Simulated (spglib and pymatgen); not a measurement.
```yaml
crystal:
  lattice:
    - [8.73190, 0.00000, 0.00000]
    - [-4.36595, 7.56205, 0.00000]
    - [0.00000, 0.00000, 5.89962]
  atoms:
    - { symbol: Zr, position: [0.33333, 0.66667, 0.00000] }
    - { symbol: Zr, position: [0.66667, 0.33333, 0.00000] }
    - { symbol: Zr, position: [0.66667, 0.33333, 0.50000] }
    - { symbol: Zr, position: [0.33333, 0.66667, 0.50000] }
    - { symbol: Zr, position: [0.74410, 0.00000, 0.75000] }
    - { symbol: Zr, position: [0.25590, 0.00000, 0.25000] }
    - { symbol: Zr, position: [0.74410, 0.74410, 0.25000] }
    - { symbol: Zr, position: [0.25590, 0.25590, 0.75000] }
    - { symbol: Zr, position: [0.00000, 0.74410, 0.75000] }
    - { symbol: Zr, position: [0.00000, 0.25590, 0.25000] }
    - { symbol: Sb, position: [0.39364, 0.00000, 0.75000] }
    - { symbol: Sb, position: [0.60636, 0.00000, 0.25000] }
    - { symbol: Sb, position: [0.39364, 0.39364, 0.25000] }
    - { symbol: Sb, position: [0.60636, 0.60636, 0.75000] }
    - { symbol: Sb, position: [0.00000, 0.39364, 0.75000] }
    - { symbol: Sb, position: [0.00000, 0.60636, 0.25000] }
    - { symbol: Ru, position: [0.00000, 0.00000, 0.00000] }
    - { symbol: Ru, position: [0.00000, 0.00000, 0.50000] }
```

**Question.** Compute the reciprocal basis b1, b2, b3 (a_i·b_j = 2π δ_ij).

**Answer.** rows in 1/Å:
```
0.7196  0.4154  0.0000
0.0000  0.8309  0.0000
0.0000  0.0000  1.0650
```

Zone volume 0.6367 Å⁻³.

**Question.** Reduce the Γ-centred 3×3×4 Monkhorst–Pack mesh by symmetry and time reversal: how many points are left?

**Answer.** 9 of 36.

**Question.** Which high-symmetry points and path would a band plot use?

**Answer.** Several could match; the one computed here: the path of Hinuma et al. (seekpath, lattice type hP2): Γ–M, M–K, K–Γ, Γ–A, A–L, L–H, H–A, L–M, H–K.

| point | k1 | k2 | k3 |
|---|---|---|---|
| Γ | 0.0000 | 0.0000 | 0.0000 |
| M | 0.5000 | 0.0000 | 0.0000 |
| K | 0.3333 | 0.3333 | 0.0000 |
| A | 0.0000 | 0.0000 | 0.5000 |
| L | 0.5000 | 0.0000 | 0.5000 |
| H | 0.3333 | 0.3333 | 0.5000 |

The structure is the DFT-relaxed one (GGA, GGA+U or r2SCAN) of Materials Project entry mp-1190262. (spglib and pymatgen; tolerance 0.01 Å.)
